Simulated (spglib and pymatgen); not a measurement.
Y$_{2}$Ga$_{3}$Fe$_{14}$: a form to analyse

```cif
data_Fe28Ga6Y4
_chemical_formula_sum 'Y4 Ga6 Fe28'
_space_group_name_H-M_alt 'P63/mmc'
_space_group_IT_number 194
_space_group_name_Hall '-P 6c 2c'
_cell_length_a 8.56323
_cell_length_b 8.56323
_cell_length_c 8.23821
_cell_angle_alpha 90.000
_cell_angle_beta 90.000
_cell_angle_gamma 120.000
loop_
_atom_site_label
_atom_site_type_symbol
_atom_site_symmetry_multiplicity
_atom_site_Wyckoff_symbol
_atom_site_fract_x
_atom_site_fract_y
_atom_site_fract_z
_atom_site_occupancy
Y1 Y 2 b 0.00000 0.00000 0.25000 1
Y2 Y 2 d 0.66667 0.33333 0.25000 1
Ga1 Ga 6 g 0.50000 0.50000 0.50000 1
Fe1 Fe 4 f 0.33333 0.66667 0.11155 1
Fe2 Fe 12 j 0.02957 0.35150 0.25000 1
Fe3 Fe 12 k 0.33104 0.16552 0.01350 1
```

**Question.** List the strongest reflections for neutron radiation (λ = 1.5401 Å).

**Answer.** Simulated powder pattern, neutron, λ = 1.5401 Å (kinematic, ideal powder, no thermal factors, coherent scattering alone; the 30 strongest lines at most, above 1 %, up to 2θ = 90°):

```tsv
2θ (°)	d (Å)	I/Imax (%)	hkl
16.06	5.512	4.7	(1 0 -1 1)
20.72	4.282	8.8	(1 1 -2 0)
36.30	2.472	30	(3 0 -3 0)
40.85	2.207	25	(2 0 -2 3)
42.16	2.141	47	(2 2 -4 0)
42.61	2.120	100	(3 0 -3 2)
43.91	2.060	32	(0004)
45.40	1.996	4.8	(3 1 -4 1)
46.23	1.962	8.1	(2 1 -3 3)
47.83	1.900	83	(2 2 -4 2)
49.03	1.856	29	(1 1 -2 4)
50.39	1.809	7.5	(4 0 -4 1)
55.29	1.660	3.7	(2 1 -3 4)
58.24	1.582	4.5	(3 0 -3 4)
62.51	1.484	15	(2 2 -4 4)
64.34	1.446	14	(3 2 -5 3)
65.31	1.427	8.4	(3 3 -6 0)
65.66	1.420	6.1	(2 1 -3 5)
69.64	1.349	38	(3 3 -6 2)
72.32	1.305	7.8	(5 0 -5 3)
74.48	1.272	26	(4 1 -5 4)
76.18	1.248	9.0	(4 2 -6 3)
77.07	1.236	58	(6 0 -6 0)
77.40	1.232	3.9	(4 0 -4 5)
79.36	1.206	7.6	(4 3 -7 1)
79.81	1.200	48	(3 0 -3 6)
79.97	1.198	7.0	(5 1 -6 3)
81.17	1.184	12	(3 2 -5 5)
83.56	1.156	24	(2 2 -4 6)
88.62	1.102	7.5	(5 0 -5 5)
```

The structure is the DFT-relaxed one (GGA, GGA+U or r2SCAN) of Materials Project entry mp-1200648. By spglib and pymatgen, symprec 0.01 Å.
